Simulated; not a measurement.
The density of states at the Fermi level in a series of structures.

Cell A: Y (hcp, P6₃/mmc), 2 atoms in the cell, k-point mesh 24×24×10 on the run's own vectors.
```yaml
crystal:
  lattice:
    - [3.65237, 0.00000, 0.00000]
    - [-1.82618, 3.16304, 0.00000]
    - [0.00000, 0.00000, 5.70006]
  atoms:
    - { symbol: Y, position: [0.33333, 0.66667, 0.25000] }
    - { symbol: Y, position: [0.66667, 0.33333, 0.75000] }
```

Cell B: Y (P6₃/mmc), 4 atoms in the cell, k-point mesh 24×24×6 on the run's own vectors.
```xyz
4
Lattice="3.6061 0.0000 0.0000 -1.8031 3.1230 0.0000 0.0000 0.0000 11.5857" Properties=species:S:1:pos:R:3 pbc="T T T"
Y      0.0000     0.0000     0.0000
Y      0.0000     0.0000     5.7929
Y      0.0000     2.0820     2.8964
Y      1.8031     1.0410     8.6893
```

Cell C: Y (fcc, Fm-3m), 1 atom in the cell; this is a cell whose start was taken from, or built on, an entry of a structure database, and that this text hasn't matched to a measured one, k-point mesh 20×20×20 on the run's own vectors.
```
Y
1.0
    0.00000     2.53510     2.53510
    2.53510     0.00000     2.53510
    2.53510     2.53510     0.00000
Y
1
Direct
  0.00000   0.00000   0.00000
```

All numbers come from an electronic-structure code, plane waves with PAW, its PAW set soft_1, cutoff 500 eV. The structures are at rest with PBE; other levels are single points on them. Neutral cells; Fermi-Dirac smearing of at most 0.10 eV in the solids, energies taken to zero width. The lattices are those relaxed with PBE, so at other levels the solids can be strained. Spin-orbit coupling is left out. A dispersion term ran beside these levels; it doesn't touch the electrons. Both spins, broadened by a Gaussian of 0.2 eV on the run's mesh.

Task: Give the density of states at the Fermi level (states/eV per atom) at the level r2SCAN, cell by cell.

Result: 
| system | r2SCAN |
|---|---|
| A | 1.8 |
| B | 1.6 |
| C | 1.6 |

With r2SCAN the value is lowest for B and C and highest for A.
